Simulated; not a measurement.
# What CeSnO3 in P4/mbm, a phase reached by a soft mode distorts into, part 3 of 3

Which phase does CeSnO3 in P4/mbm, a phase reached by a soft mode fall into along its unstable mode, and how much energy does it gain?

DFT PBEsol, scalar-relativistic, plane waves, PAW; PAW set soft_1.

So far. Step 5 (Energy along the mode, all amplitudes (two of the runs …): The lowest of the steps tried is at 0.45 Å, 88.7 meV/atom below the parent; the bottom of the well need not coincide with a step. Step 7 (The new phase in its own primitive cell): The largest force component left is 0.29 meV/Å and the pressure is 0.007 GPa, within the tolerances set. The cell now holds 16.24 Å³/atom.

The structure was built from a prototype and need not be the compound's stable phase.

## (8) Modes of the new phase

A relaxed structure may still be a saddle point, so its zone-centre modes are computed. The response to a homogeneous field gives the Born charges and the dielectric tensor.

File input.yaml:

```yaml
crystal:
  lattice:
    - [6.0471053442, 0.0, 0.0]
    - [0.0, 6.0471053442, 0.0]
    - [0.0, 0.0, 4.4418875153]
  atoms:
    - { symbol: Sn, position: [0.5, 0.0, 0.9385525545] }
    - { symbol: Sn, position: [0.0, 0.5, 0.9385525545] }
    - { symbol: Ce, position: [0.0, 0.0, 0.5152696319] }
    - { symbol: Ce, position: [0.5, 0.5, 0.5152696319] }
    - { symbol: O, position: [0.323156156, 0.823156156, 0.6022290602] }
    - { symbol: O, position: [0.676843844, 0.176843844, 0.6022290602] }
    - { symbol: O, position: [0.176843844, 0.323156156, 0.6022290602] }
    - { symbol: O, position: [0.823156156, 0.676843844, 0.6022290602] }
    - { symbol: O, position: [0.0, 0.0, 0.0331553406] }
    - { symbol: O, position: [0.5, 0.5, 0.0331553406] }
kpoints:
  mp_grid: { grid: [6, 6, 6] }
hamiltonian:
  xc: pbesol
  pseudopotentials: { kind: paw, paw: { folder: soft_1 }, xc_functional: pbe }
scf:
  occupations: { method: fixed }
output:
  eigenvalues: true
phonons:
  method: dfpt
  dielectric: true
  rigid_motions: translations
```

On the command line:

```console
$ dft run input.yaml --threads 8 --pin off --max-ram 16384MiB --backend cpu --events-out ev --progress --plain --runs-dir out
```

Numbers of over 12 decimals in the logs are rounded to 6 here.

Log:

```text
[...]
Crystal: 10 atoms, lattice volume = 162.429 Å³
Basis set: ecut = 420 eV, 3195 PW (Γ), exchange–correlation on 96×96×60 points (8 copies of the dense FFT grid, shifted against one another)
Bands: 54, of which v1, the nominal top of the filled ones, is band 44 counted from 1 (43 counted from 0)
Symmetry: 8 space group operations
k-points: 112 of 216 (irreducible under 1 space group operation, time reversal used)
[...]
SCF iter   1: F=—  HF=-28246.311905 eV  |F-HF|=—  |Δ(HF+E_count)|=         —  Δρ=1.22e-1  dr2=4.07e1  ethr=3.10e-3  ⟨swp⟩=3.0  Hψ=20926  notcnv=0  defer=247
[...]
SCF iter  16: F=-28243.157192 eV  HF=-28243.157192 eV  |F-HF|=3.64e-12  |Δ(HF+E_count)|=  2.18e-11  Δρ=8.29e-8  dr2=1.16e-11  ethr=1.00e-12  ⟨swp⟩=18.3  Hψ=44526  notcnv=0
SCF 1 converged in 16 iterations: F = -28243.157192 eV  dr2 = 1.16e-11
[...]
Bands: 45, of which v1, the nominal top of the filled ones, is band 44 counted from 1 (43 counted from 0)
k-points: 18 of 216 (time reversal used)
[...]
Eigensolver: Dense (18 Hₖ)
SCF iter   1: F=—  HF=-28242.734309 eV  |F-HF|=—  |Δ(HF+E_count)|=         —  Δρ=6.03e-4  dr2=1.96e-4  ethr=1.00e-1
[...]
SCF iter   7: F=-28242.734405 eV  HF=-28242.734405 eV  |F-HF|=6.36e-9  |Δ(HF+E_count)|=   9.40e-8  Δρ=4.08e-6  dr2=3.08e-8  ethr=1.07e-9
SCF 1 converged in 7 iterations: F = -28242.734405 eV  dr2 = 3.08e-8
[...]
SCF converged after 16 iterations
Free energy (F): -28243.157192 eV
[...]
Internal energy: -28243.157192 eV  (E = F + TS)
E sigma→0 (E₀):  -28243.157192 eV
Fermi energy:    8.825765 eV
[...]
--- Band table (eV; the first three rows and the last of 112) ---
  k-point 0: bands = [... 40 lower, 7.0700, 7.4441, 7.9924, 8.0329, 10.1866, 10.2314, 10.2314, 10.2403, ... 6 higher]
  k-point 1: bands = [... 40 lower, 7.3832, 7.4545, 7.6086, 7.6408, 10.2094, 10.2367, 10.2384, 10.2384, ... 6 higher]
  k-point 2: bands = [... 40 lower, 7.6793, 7.6793, 7.7811, 8.3339, 10.2295, 10.2460, 10.2460, 10.2530, ... 6 higher]
  k-point 111: bands = [... 40 lower, 7.8138, 7.8138, 8.7161, 8.7161, 10.1127, 10.1127, 10.3063, 10.3063, ... 6 higher]
[...]
ASR residual: 3.060e-5 → 0.000e0 eV/Å²; symmetrization residual: 5.220e-6 eV/Å²
[...]
ε∞ (high-frequency dielectric tensor):
        7.203646     0.000000     0.000000
        0.000000     7.203646    -0.000000
        0.000000    -0.000000     7.755504
[...]
Born effective charges Z* (e; rows j = field, columns β = displacement):
    site 0:
         3.18505    0.83259    0.00000
         0.83259    3.18505    0.00000
         0.00000    0.00000    2.95968
    site 1:
         3.18505   -0.83259    0.00000
        -0.83259    3.18505   -0.00000
         0.00000   -0.00000    2.95968
    site 2:
         5.29492    0.11266    0.00000
        -0.11266    5.29492   -0.00000
         0.00000   -0.00000    7.01169
    site 3:
         5.29492   -0.11266    0.00000
         0.11266    5.29492    0.00000
         0.00000   -0.00000    7.01169
    site 4:
        -3.23472    0.77677   -0.52878
         0.77677   -3.23472   -0.52878
        -0.44249   -0.44249   -2.22188
    site 5:
        -3.23472    0.77677    0.52878
         0.77677   -3.23472    0.52878
         0.44249    0.44249   -2.22188
    site 6:
        -3.23472   -0.77677    0.52878
        -0.77677   -3.23472   -0.52878
         0.44249   -0.44249   -2.22188
    site 7:
        -3.23472   -0.77677   -0.52878
        -0.77677   -3.23472    0.52878
        -0.44249    0.44249   -2.22188
    site 8:
        -2.01052   -0.20568   -0.00000
         0.20568   -2.01052    0.00000
        -0.00000    0.00000   -5.52760
    site 9:
        -2.01052    0.20568   -0.00000
        -0.20568   -2.01052   -0.00000
        -0.00000    0.00000   -5.52760
  Z* charge neutrality: 5.274e-3 e pre-enforcement
[...]
optical modes at Γ without the LO–TO term, one row a degenerate level:
      ω (cm⁻¹)  modes    IR ((D/Å)²/amu)
        -67.57      2             5.6307
        -48.35      2            16.8866
         50.68      2             9.2955
         93.92      1             0.0000
         98.39      1             0.0000
        147.97      1             7.6846
        156.56      2            17.9906
[...]
optical modes at Γ + LO–TO along q̂ = [1.0000, 0.0000, 0.0000]:
      ω (cm⁻¹)  modes    IR ((D/Å)²/amu)
[...]
optical modes at Γ + LO–TO along q̂ = [0.0000, 1.0000, 0.0000]:
      ω (cm⁻¹)  modes    IR ((D/Å)²/amu)
[...]
optical modes at Γ + LO–TO along q̂ = [0.0000, 0.0000, 1.0000]:
      ω (cm⁻¹)  modes    IR ((D/Å)²/amu)
[...]
198.82      2            17.9455
        236.43      2             0.0951
        238.53      1             3.1278
        248.72      1             0.0000
        359.71      2            86.2603
        363.71      1             0.0000
        364.45      1             0.0000
        394.04      2            27.2475
        422.97      1             0.0556
        447.28      1             0.0000
        586.79      1           135.1038
        587.49      1             0.0000
```

Elapsed: 3.2 min, on 8 threads of Intel Xeon 6975P-C (Granite Rapids), shared host; peak memory 4.5 GiB; 21 min of CPU time.

This step gave:

* sum-rule residual before enforcement: 3.06e-5 eV/Å²
* miss of the charge sum rule: 0.005274 e
* estimated error of the dielectric tensor: 0.04830
* estimated error of the Born charges: 0.04230 e
* point group: 4mm
* highest optical mode at the zone centre (no LO-TO term): 587.5 cm⁻¹
* lowest optical zone-centre mode: -67.57 cm⁻¹
* mean high-frequency dielectric constant: 7.388
* largest Born charge (third of the trace): 5.867 e
* top of the zone-centre spectrum with the field: 587.5 cm⁻¹

Without the LO-TO term. Patterns of degenerate modes are one choice out of their space. Modes at Γ, with each element's share of the kinetic energy (negative means imaginary):

```csv
mode,frequency (cm⁻¹),symmetry,Sn %,Ce %,O %
1,-67.6,E,29,1,70
2,-67.6,E,29,1,70
3,-48.4,E,68,8,24
4,-48.4,E,68,8,24
5,0.0,acoustic,39,46,16
6,0.0,acoustic,39,46,16
7,0.0,acoustic,39,46,16
8,50.7,E,25,16,58
9,50.7,E,25,16,58
10,93.9,A2,0,96,4
11,98.4,B2,84,0,16
12,148.0,A1,42,51,7
13,156.6,E,12,46,42
14,156.6,E,12,46,42
15,193.8,A1,11,1,88
16,198.8,E,2,34,63
17,198.8,E,2,34,63
18,236.4,E,19,44,37
19,236.4,E,19,44,37
20,248.7,B2,12,0,88
21,359.7,E,5,2,93
22,359.7,E,5,2,93
23,361.9,A1,4,2,94
24,363.7,B1,0,0,100
25,364.4,A2,0,3,97
26,394.0,E,1,3,96
27,394.0,E,1,3,96
28,423.3,A1,4,0,95
29,447.3,B2,3,0,97
30,587.5,A2,0,0,100
```

Displacements in mode 2 (-67.6 cm⁻¹), the largest set to 1:
```
Sn1  0.02  0.14  0.00
Sn2  0.23 -0.27  0.00
Ce3 -0.04  0.02  0.00
Ce4 -0.04  0.02  0.00
O5  -0.12 -0.01  0.13
O6  -0.12 -0.01 -0.13
O7  -0.22  0.18 -0.39
O8  -0.22  0.18  0.39
O9   0.26  1.00  0.00
O10 -0.65 -0.81  0.00
```

Displacements in mode 16 (198.8 cm⁻¹), the largest set to 1:
```
Sn1  0.00 -0.16  0.00
Sn2 -0.03 -0.17  0.00
Ce3  0.48  0.31  0.00
Ce4 -0.42  0.38  0.00
O5  -0.85 -0.97  1.00
O6  -0.85 -0.97 -1.00
O7   0.71 -0.85  0.86
O8   0.71 -0.85 -0.86
O9   0.74 -0.03  0.00
O10 -0.74  0.09  0.00
```

Optical modes at the zone centre, without and with the macroscopic field of the longitudinal modes; each column is sorted by frequency, so a row need not hold one and the same mode. Modes with and without the field, by row:

| rank among optical modes | no field (cm⁻¹) | q along (1, 0, 0) (cm⁻¹) | q along (0, 0, 1) (cm⁻¹) |
| --- | --- | --- | --- |
| 1 | -67.6 | -67.6 | -67.6 |
| 2 | -67.6 | -64.4 | -67.6 |
| 3 | -48.4 | -48.4 | -48.4 |
| 4 | -48.4 | 19.2 | -48.4 |
| 5 | 50.7 | 50.7 | 50.7 |
| 6 | 50.7 | 90.8 | 50.7 |
| 7 | 93.9 | 93.9 | 93.9 |
| 8 | 98.4 | 98.4 | 98.4 |
| 9 | 148 | 148 | 154.5 |
| 10 | 156.6 | 156.6 | 156.6 |
| 11 | 156.6 | 174 | 156.6 |
| 12 | 193.8 | 193.8 | 198.8 |
| 13 | 198.8 | 198.8 | 198.8 |
| 14 | 198.8 | 230.6 | 236.4 |
| 15 | 236.4 | 236.4 | 236.4 |
| 16 | 236.4 | 237 | 238.5 |
| 17 | 248.7 | 248.7 | 248.7 |
| 18 | 359.7 | 359.7 | 359.7 |
| 19 | 359.7 | 361.9 | 359.7 |
| 20 | 361.9 | 363.7 | 363.7 |
| 21 | 363.7 | 364.4 | 364.4 |
| 22 | 364.4 | 385.2 | 394 |
| 23 | 394 | 394 | 394 |
| 24 | 394 | 423.3 | 423 |
| 25 | 423.3 | 447.3 | 447.3 |
| 26 | 447.3 | 522.6 | 586.8 |
| 27 | 587.5 | 587.5 | 587.5 |

Born charge (rows field, columns displacement) (e), principal values of the symmetric part by kind of site:

| atom | atoms with these values | low | middle | high | mean |
| --- | --- | --- | --- | --- | --- |
| Sn1 | 2 | 2.35 | 2.96 | 4.02 | 3.11 |
| Ce3 | 2 | 5.29 | 5.29 | 7.01 | 5.87 |
| O5 | 4 | -4.01 | -3.04 | -1.64 | -2.90 |
| O9 | 2 | -5.53 | -2.01 | -2.01 | -3.18 |

In full for Ce3:

```
 5.29  0.11  0.00
-0.11  5.29  0.00
 0.00  0.00  7.01
```

High-frequency dielectric tensor:

```
7.20 0.00 0.00
0.00 7.20 0.00
0.00 0.00 7.76
```

Transverse modes; imaginary modes are left out. Infrared lines, with heights relative to the strongest:

```csv
position (cm⁻¹),lines merged,relative intensity
51,1,10
94,1,0.0
98,1,0.0
148,1,7.9
157,1,18
194,1,34
199,1,18
236,1,0.1
249,1,0.0
360,1,88
362,1,100
364,2,0.0
394,1,28
423,1,0.5
447,1,0.0
588,1,0.0
```

Before it was imposed, the acoustic sum rule was missed by 3.1e-5 eV/Å² and the charge sum rule by 0.0053 e. Small misses are needed for a sound result but don't prove that mesh and cutoff are converged. The lowest optical mode is imaginary, 67.6i cm⁻¹, so the energy falls along it.

## (9) The phases reached

The phases reached along the modes that were followed are set side by side.

Energies are those of the first relaxation, on the mesh of the frozen mode; space group, volume and gap are those of the last relaxation. Phases, by row:

```csv
mode frozen in,space group,energy from parent (meV/atom),volume (Å³/atom),gap on mesh (eV),lowest zone-centre optical mode (cm⁻¹),largest shift (Å)
parent,P4/mbm,0,15.71,1.048,–,–
"q = (0, 0, 0), 227i cm⁻¹",P4bm,-110.8,16.24,1.287,-67.6,0.443
```

## (10) Results

```
unstable mode of the parent                                                      : q = (0, 0, 0), 227i cm⁻¹
depth at the lowest point sampled                                                : 88.7 meV/atom
largest atomic shift at that point                                               : 0.45 Å
space group reached (within 0.01 Å)                                              : P4bm
energy gained over the parent (first relaxation, on the mesh of the frozen mode) : 111 meV/atom
volume per atom, phase reached                                                   : 16.2 Å³
gap on the k-mesh, phase reached                                                 : 1.29 eV
lowest optical zone-centre mode, phase reached                                   : -67.6 cm⁻¹
highest optical mode at the zone centre (no LO-TO term), phase reached           : 587 cm⁻¹
```

Along this mode the structure falls into P4bm, 111 meV/atom below the parent. At the parent's cell the well is 88.68 meV/atom deep on the steps tried, with its lowest point at a shift of 0.45 Å. Relaxing atoms and cell changes the gain by +22.07 meV/atom against the lowest step (energies at zero smearing). The new phase still has an imaginary mode at the zone centre of its cell, so it is a saddle point on the way to a lower structure. Each path keeps the symmetry of its pattern, so a lower phase may lie along a pattern not tried. With the field response the log warns that the k mesh is coarse for the force constants too, so the frequencies may not be converged. The 4f shell is treated without a U, so valence and screening may be off. Spin-orbit coupling is left out, which can matter for the heavy elements here. The PAW files were made for PBE and serve the other functionals too. The starting cell was built on a prototype and not taken from a measurement, so the phase need not exist.

[Logs are printed without paths, hosts, clocks, repeated set-up lines and the standing remarks that a program may print on its own settings, such as how far it seeks lower states.]

[Hosts, paths, dates, database ids (printed as entryN), source tags and the programs' standing remarks are cut or masked in the printed files.]
